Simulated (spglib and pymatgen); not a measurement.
## BaPb3O4 structure problem

A powder of BaPb₃O₄ is hexagonal.

Simulated powder pattern, Cu Kα, λ = 1.54184 Å (kinematic, ideal powder, no thermal factors, no anomalous dispersion; the 18 strongest lines at most, above 1 %, up to 2θ = 90°):

```
2θ (°)  I/Imax (%)
------  ----------
19.23          6.1
26.10           22
28.52           24
29.80          100
39.04           20
46.04           22
51.31           23
53.68          3.7
55.05           27
55.81           17
59.03          4.1
61.91          4.3
71.38          8.5
75.16           14
77.95          9.6
80.50          4.0
81.97          6.2
89.23          9.8
```

### Question
What lattice and cell parameters give these lines?

### Answer
Centring P, a = b = 7.886 Å, c = 6.260 Å, α = β = 90.00°, γ = 120.00°. Lines: 19.23° (1 0 -1 1), 26.10° (2 0 -2 0), 28.52° (0002), 29.80° (2 0 -2 1), 39.04° (2 0 -2 2), 46.04° (2 2 -4 0), 51.31° (2 0 -2 3), 53.68° (4 0 -4 0), 55.05° (2 2 -4 2), 55.81° (4 0 -4 1), 59.03° (0004), 61.91° (4 0 -4 2), 71.38° (4 0 -4 3), 75.16° (4 2 -6 1), 77.95° (2 2 -4 4), 80.50° (4 2 -6 2), 81.97° (2 0 -2 5), 89.23° (4 2 -6 3). The structure behind the pattern has space group P-62c (No. 190); the lines alone need not fix it.

Coordinates from mp-1214389 of the Materials Project (computed, not measured). Analysis: spglib and pymatgen, 0.01 Å.
